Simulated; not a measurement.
Subject: the energy of one form of InGaAs2 over another. The value is E(A) − E(B), in meV per atom.

A: InGaAs2 (P-4m2), 4 atoms in the cell; this is a structure built by hand that this text hasn't matched to a measured one, k-point mesh 8×8×6 on the run's own vectors.
```xyz
4
Lattice="4.2105 0.0000 0.0000 0.0000 4.2105 0.0000 0.0000 0.0000 5.9954" Properties=species:S:1:pos:R:3 pbc="T T T"
In     0.0000     0.0000     0.0000
As     2.1053     0.0000     1.6142
Ga     2.1053     2.1053     2.9977
As     0.0000     2.1053     4.3812
```

B: InGaAs2 (P1), 64 atoms in the cell; this is a cell whose start was taken from, or built on, an entry of a structure database, and that this text hasn't matched to a measured one, k-point mesh 3×3×3 on the run's own vectors.
```yaml
crystal:
  lattice:
    - [11.94413, 0.00272, -0.00246]
    - [0.00273, 11.92213, 0.00222]
    - [-0.00246, 0.00222, 11.94043]
  atoms:
    - { symbol: In, position: [0.99700, 0.99725, 0.99613] }
    - { symbol: In, position: [0.99596, 0.25076, 0.25442] }
    - { symbol: In, position: [0.25219, 0.99993, 0.25259] }
    - { symbol: In, position: [0.25240, 0.25243, 0.99889] }
    - { symbol: As, position: [0.12346, 0.12517, 0.12409] }
    - { symbol: As, position: [0.13120, 0.38280, 0.37075] }
    - { symbol: As, position: [0.39016, 0.12258, 0.37790] }
    - { symbol: As, position: [0.37872, 0.37270, 0.13766] }
    - { symbol: Ga, position: [0.99143, 0.00007, 0.50449] }
    - { symbol: Ga, position: [0.99193, 0.24667, 0.74499] }
    - { symbol: In, position: [0.24964, 0.99822, 0.74800] }
    - { symbol: In, position: [0.25367, 0.24948, 0.50055] }
    - { symbol: As, position: [0.11176, 0.12478, 0.62301] }
    - { symbol: As, position: [0.11687, 0.36652, 0.86535] }
    - { symbol: As, position: [0.38342, 0.13410, 0.86548] }
    - { symbol: As, position: [0.38889, 0.37623, 0.62474] }
    - { symbol: In, position: [0.00050, 0.50178, 0.99774] }
    - { symbol: In, position: [0.99829, 0.75007, 0.25163] }
    - { symbol: Ga, position: [0.25604, 0.49945, 0.25061] }
    - { symbol: Ga, position: [0.25081, 0.74723, 0.99718] }
    - { symbol: As, position: [0.13883, 0.62425, 0.12549] }
    - { symbol: As, position: [0.11740, 0.88308, 0.38469] }
    - { symbol: As, position: [0.37681, 0.61228, 0.37903] }
    - { symbol: As, position: [0.37003, 0.86804, 0.11819] }
    - { symbol: In, position: [0.99395, 0.49993, 0.50122] }
    - { symbol: Ga, position: [0.99517, 0.75092, 0.74792] }
    - { symbol: In, position: [0.25199, 0.50171, 0.74985] }
    - { symbol: In, position: [0.25198, 0.75074, 0.50205] }
    - { symbol: As, position: [0.11713, 0.63133, 0.63012] }
    - { symbol: As, position: [0.12340, 0.86071, 0.87417] }
    - { symbol: As, position: [0.37879, 0.63802, 0.87319] }
    - { symbol: As, position: [0.38983, 0.87683, 0.62224] }
    - { symbol: In, position: [0.50238, 0.00085, 0.99770] }
    - { symbol: Ga, position: [0.50479, 0.25073, 0.25736] }
    - { symbol: Ga, position: [0.74734, 0.00258, 0.25974] }
    - { symbol: In, position: [0.74780, 0.25014, 0.99900] }
    - { symbol: As, position: [0.62514, 0.12496, 0.13885] }
    - { symbol: As, position: [0.62704, 0.37362, 0.37892] }
    - { symbol: As, position: [0.86753, 0.12141, 0.38483] }
    - { symbol: As, position: [0.86736, 0.38355, 0.13190] }
    - { symbol: Ga, position: [0.50854, 0.00173, 0.50236] }
    - { symbol: Ga, position: [0.50691, 0.25126, 0.74356] }
    - { symbol: Ga, position: [0.74986, 0.99954, 0.74184] }
    - { symbol: Ga, position: [0.74623, 0.24801, 0.50244] }
    - { symbol: As, position: [0.62669, 0.12511, 0.62410] }
    - { symbol: As, position: [0.62513, 0.37661, 0.86192] }
    - { symbol: As, position: [0.87127, 0.12236, 0.86216] }
    - { symbol: As, position: [0.86598, 0.36797, 0.62753] }
    - { symbol: In, position: [0.50039, 0.49970, 0.99966] }
    - { symbol: In, position: [0.50153, 0.74827, 0.25414] }
    - { symbol: Ga, position: [0.74595, 0.49841, 0.25691] }
    - { symbol: In, position: [0.74999, 0.75018, 0.99625] }
    - { symbol: As, position: [0.63231, 0.61863, 0.13107] }
    - { symbol: As, position: [0.63015, 0.87960, 0.38361] }
    - { symbol: As, position: [0.86010, 0.62613, 0.37697] }
    - { symbol: As, position: [0.86503, 0.88320, 0.13230] }
    - { symbol: Ga, position: [0.50604, 0.49788, 0.50052] }
    - { symbol: Ga, position: [0.50480, 0.75120, 0.74495] }
    - { symbol: Ga, position: [0.74770, 0.49979, 0.74305] }
    - { symbol: Ga, position: [0.74775, 0.75157, 0.50370] }
    - { symbol: As, position: [0.62513, 0.62512, 0.62261] }
    - { symbol: As, position: [0.62719, 0.87652, 0.86037] }
    - { symbol: As, position: [0.87311, 0.62378, 0.86050] }
    - { symbol: As, position: [0.87318, 0.87353, 0.62483] }
```

Plane-wave PAW calculations with the program, its default PAW set, cutoff 500 eV. The structures are at rest with PBE; other levels are single points on them. Neutral cells; Fermi-Dirac smearing of at most 0.05 eV in the solids, energies taken to zero width. The lattices are those relaxed with PBE, so at other levels the solids can be strained. Larger cells are relaxed from a start prepared with the learned potential CHGNet, on a coarser mesh till forces fall under 0.03 eV/Å, which some starts already meet. A dispersion term (D3(BJ), or D4 for r2SCAN) was computed beside these levels and is taken off wherever the name lacks it. The PAW files were made for PBE and serve at the other functionals too. Space groups of crystals are read within 0.01 Å. No zero-point or thermal terms. Cells are local rest points, mostly with their start's symmetry. The runs are scalar-relativistic, without spin-orbit coupling.

Question: Predict the value from r2SCAN.

Answer: 6 meV/atom for A less B, so InGaAs2 (P1) (B) lies lower.
